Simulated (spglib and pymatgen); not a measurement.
# Na₅(CN₂)₃ structure problem

This cell was written in a non-standard basis with a shifted origin.

```xyz
14
Lattice="1.8172 -4.2631 -9.1456 -1.7533 -1.1247 5.9228 -5.8103 2.8588 3.2598" Properties=species:S:1:pos:R:3 pbc="T T T"
C     -4.9240    -0.4655    -0.8624
C     -5.8326     1.6661     3.7104
C     -2.0188    -1.8949    -2.4923
N     -2.3076    -3.0080    -2.0308
N     -4.8395     1.1774     3.1533
N     -4.2415    -0.2255     0.1436
N      0.2038    -3.5643    -5.1282
N     -1.7300    -0.7818    -2.9538
N     -1.0154    -0.7041     1.0078
Na    -6.7092     1.1037     6.6719
Na    -5.8006    -1.0279     2.0991
Na    -2.9274     0.2366     2.0805
Na    -2.8955    -2.4573     0.4691
Na    -3.8041    -0.3257     5.0419
```

Task: Determine the space group and list the independent atoms.

Result: Cubic, point group m-3m, Pearson symbol cI28; the primitive cell holds 14 atoms. Sites, in one of the equivalent choices of origin:

Space group Im-3m (No. 229); a = b = c = 7.250 Å, α = β = γ = 90.00°

```csv
atom,site,symmetry,x,y,z
Na,2a,m-3m,0.0000,0.0000,0.0000
Na,8c,.-3m,0.2500,0.2500,0.2500
C,6b,4/mm.m,0.0000,0.0000,0.5000
N,12e,4m.m,0.0000,0.0000,0.3291
```

Coordinates from mp-724972 of the Materials Project (computed, not measured). Worked out with spglib and pymatgen to 0.01 Å.
